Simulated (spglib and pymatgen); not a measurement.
Space group Pnma (No. 62); a = 10.240 Å, b = 3.640 Å, c = 11.172 Å, α = β = γ = 90.00°

```json
[
 {"atom": "Er", "site": "4c", "symmetry": ".m.", "x": "0.1182", "y": "0.2500", "z": "0.7245"},
 {"atom": "Er", "site": "4c", "symmetry": ".m.", "x": "0.1358", "y": "0.2500", "z": "0.0565"},
 {"atom": "Ti", "site": "4c", "symmetry": ".m.", "x": "0.1714", "y": "0.2500", "z": "0.3823"},
 {"atom": "O", "site": "4c", "symmetry": ".m.", "x": "0.0060", "y": "0.7500", "z": "0.1052"},
 {"atom": "O", "site": "4c", "symmetry": ".m.", "x": "0.0020", "y": "0.2500", "z": "0.3463"},
 {"atom": "O", "site": "4c", "symmetry": ".m.", "x": "0.2244", "y": "0.2500", "z": "0.5452"},
 {"atom": "O", "site": "4c", "symmetry": ".m.", "x": "0.2533", "y": "0.2500", "z": "0.2295"},
 {"atom": "O", "site": "4c", "symmetry": ".m.", "x": "0.2373", "y": "0.7500", "z": "0.3850"}
]
```

**Question.** Treat the ions as point charges Er +3, Ti +4, O -2: what are the Madelung potentials and the lattice sum per formula unit?

**Answer.** Ewald energy -301.56 eV per Er2TiO5 (-29096 kJ/mol). Potentials: Er (4c at 0.118, 0.250, 0.725) -32.12 V, Er (4c at 0.136, 0.250, 0.057) -31.40 V, Ti (4c) -43.93 V, O (4c at 0.006, 0.750, 0.105) 21.32 V, O (4c at 0.002, 0.250, 0.346) 23.76 V, O (4c at 0.224, 0.250, 0.545) 23.26 V, O (4c at 0.253, 0.250, 0.230) 23.66 V, O (4c at 0.237, 0.750, 0.385) 26.41 V (zero of potential: the cell average). This is the point-charge term alone, without repulsion, polarisation or covalency.

The structure is the DFT-relaxed one (GGA, GGA+U or r2SCAN) of Materials Project entry mp-774567. By spglib and pymatgen, symprec 0.01 Å.
